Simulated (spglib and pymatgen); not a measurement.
A powder of V5S4 is tetragonal.

Simulated powder pattern, Cu Kα, λ = 1.54184 Å (kinematic, ideal powder, no thermal factors, no anomalous dispersion; the 18 strongest lines at most, above 1 %, up to 2θ = 90°):

```
2θ (°)  I/Imax (%)
------  ----------
14.01           90
19.86           12
36.16           69
41.59          100
42.92           23
45.36           65
46.50           40
51.03           50
52.17           10
58.21           20
60.37          9.8
66.10           14
74.22           12
74.98          7.3
75.14          7.8
76.74           23
84.63           17
88.79          6.8
```

Question: What lattice and cell parameters give these lines?

Answer: Centring I, a = b = 8.941 Å, c = 3.170 Å, α = β = γ = 90.00°. Lines: 14.01° (110), 19.86° (200), 36.16° (211)+(121), 41.59° (301), 42.92° (330), 45.36° (240)+(420), 46.50° (231)+(321), 51.03° (411)+(141), 52.17° (510)+(150), 58.21° (002), 60.37° (350)+(530), 66.10° (620)+(260), 74.22° (541)+(451), 74.98° (332), 75.14° (710)+(170), 76.74° (242)+(422), 84.63° (271)+(721), 88.79° (352)+(532). The structure behind the pattern has space group I4/m (No. 87); the lines alone need not fix it.

Coordinates from mp-1133 of the Materials Project (computed, not measured). Worked out with spglib and pymatgen to 0.01 Å.
